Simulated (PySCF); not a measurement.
Gas-phase reaction: B₂H₆ + N₂ ⇌ 2 HBNH + 2 H

Computed with PySCF and rigid-rotor harmonic-oscillator thermochemistry at 1 bar. † marks an energy on the PBE0/def2-TZVP geometry and frequencies; other levels use their own. Open shells (unrestricted): H (multiplicity 2); the rest are closed-shell singlets. HBNH: computed as isolated molecules; such fragments, hydroxides, amides, oligomers or adducts are transient or little studied in the gas.

PBE/def2-SVP gives ΔH°(298 K) = 465 kJ.

Q: What do ωB97M-V/def2-TZVP†, LDA/def2-TZVP†, PBE0/def2-QZVP† give?

A: ωB97M-V/def2-TZVP†: 490 kJ; LDA/def2-TZVP†: 506 kJ; PBE0/def2-QZVP†: 482 kJ. For scale, ΔH°(298 K) is 465 kJ at this level, 490 kJ at ωB97M-V/def2-TZVP†, and runs from 336 to 511 kJ over the 20 levels computed († marks an energy on the PBE0/def2-TZVP geometry).
